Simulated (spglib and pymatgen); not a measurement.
SrLaCoO4 structure problem

A powder of SrLaCoO₄ is tetragonal.

Simulated powder pattern, Co Kα, λ = 1.79026 Å (kinematic, ideal powder, no thermal factors, no anomalous dispersion; the 18 strongest lines at most, above 1 %, up to 2θ = 90°):

```json
[
 {"2θ (°)": "16.33", "I/Imax (%)": "12"},
 {"2θ (°)": "28.09", "I/Imax (%)": "19"},
 {"2θ (°)": "33.01", "I/Imax (%)": "9.8"},
 {"2θ (°)": "36.73", "I/Imax (%)": "100"},
 {"2θ (°)": "38.31", "I/Imax (%)": "70"},
 {"2θ (°)": "50.21", "I/Imax (%)": "16"},
 {"2θ (°)": "50.45", "I/Imax (%)": "13"},
 {"2θ (°)": "51.45", "I/Imax (%)": "27"},
 {"2θ (°)": "55.30", "I/Imax (%)": "36"},
 {"2θ (°)": "63.16", "I/Imax (%)": "4.6"},
 {"2θ (°)": "65.08", "I/Imax (%)": "15"},
 {"2θ (°)": "65.93", "I/Imax (%)": "6.1"},
 {"2θ (°)": "66.56", "I/Imax (%)": "7.9"},
 {"2θ (°)": "68.24", "I/Imax (%)": "35"},
 {"2θ (°)": "77.92", "I/Imax (%)": "8.6"},
 {"2θ (°)": "78.11", "I/Imax (%)": "13"},
 {"2θ (°)": "82.02", "I/Imax (%)": "6.1"},
 {"2θ (°)": "82.04", "I/Imax (%)": "11"}
]
```

### Question
Index the lines and give the lattice centring and cell parameters.

### Answer
Centring I, a = b = 3.858 Å, c = 12.602 Å, α = β = γ = 90.00°. Lines: 16.33° (002), 28.09° (101), 33.01° (004), 36.73° (103), 38.31° (110), 50.21° (105), 50.45° (006), 51.45° (114), 55.30° (200), 63.16° (211), 65.08° (116), 65.93° (204), 66.56° (107), 68.24° (213), 77.92° (215), 78.11° (206), 82.02° (118), 82.04° (220). The structure behind the pattern has space group I4mm (No. 107); the lines alone need not fix it.

Coordinates from mp-1218161 of the Materials Project (computed, not measured). By spglib and pymatgen, symprec 0.01 Å.
